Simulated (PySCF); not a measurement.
Gas-phase reaction: ZrO₂ + 2 Br₂ → ZrBr₄ + 2 O

Method: PySCF energies plus ideal-gas RRHO corrections (1 bar). † marks an energy on the PBE0/def2-TZVP geometry and frequencies; other levels use their own. MP2 freezes the core. Open shells (unrestricted): O (multiplicity 3); the rest are closed-shell singlets. Spin-orbit splitting is ignored; it lowers the true energy and changes the entropy of O. B3LYP is the form with VWN-RPA correlation. Zr: scalar-relativistic def2 core potential, no spin-orbit coupling. Br: all electrons, no relativistic terms. MP2 isn't extrapolated to the basis-set limit.

```
level               ΔH°(298 K), kJ
------------------  --------------
B3LYP/def2-TZVP†                 …
M06-2X/def2-TZVP†               21
MP2/def2-TZVPP†                 84
PBE0/def2-QZVP†                 56
PBE0/def2-TZVP                   …
ωB97X-V/def2-TZVP†               …
```

Problem. Complete the blanks.

Solution. 
- B3LYP/def2-TZVP†, ΔH°(298 K), kJ: 77
- PBE0/def2-TZVP, ΔH°(298 K), kJ: 45
- ωB97X-V/def2-TZVP†, ΔH°(298 K), kJ: 43
